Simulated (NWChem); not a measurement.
Isomers of C₂H₅ClOSi, each optimised at B3LYP/6-31G* with NWChem, gas phase unless a solvent is named. Flexible species stand in one conformer each, which need not be the lowest. Pople sets run with spherical d functions.

A: Cl[SiH2]C(C)=O
B: O1CC[Si@H]1Cl
C: C=C(Cl)[SiH2]O
D: Cl[SiH]1COC1

**Question.** Rank them by dipole (D), B3LYP/6-31G*, lowest first.

**Answer.** D (0.47), C (0.70), A (1.05), B (2.81)
